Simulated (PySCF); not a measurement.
Gas-phase reaction: 2 SiHF₂ + H → SiH₂F + SiHF₃

Energies from PySCF, thermal terms from the rigid-rotor harmonic-oscillator model, ideal gas at 1 bar. † marks an energy on the PBE0/def2-TZVP geometry and frequencies; other levels use their own. 6-31G* has spherical d functions here. Open shells (unrestricted): SiHF₂ (multiplicity 2), H (multiplicity 2), SiH₂F (multiplicity 2); the rest are closed-shell singlets. B3LYP is the form with VWN-RPA correlation. SiHF₂, SiH₂F: computed as isolated molecules; such fragments, hydroxides, amides, oligomers or adducts are transient or little studied in the gas.

```json
[
 {"level": "B3LYP/6-31G*", "ΔH°(298 K), kJ": "-415"},
 {"level": "BLYP/def2-TZVP†", "ΔH°(298 K), kJ": "…"},
 {"level": "PBE0/def2-SVP†", "ΔH°(298 K), kJ": "…"},
 {"level": "r2SCAN/def2-TZVP†", "ΔH°(298 K), kJ": "-400"},
 {"level": "ωB97X-V/def2-TZVP†", "ΔH°(298 K), kJ": "-418"}
]
```

Task: What belongs in the gaps?

Result: 
- BLYP/def2-TZVP†, ΔH°(298 K), kJ: -393
- PBE0/def2-SVP†, ΔH°(298 K), kJ: -399
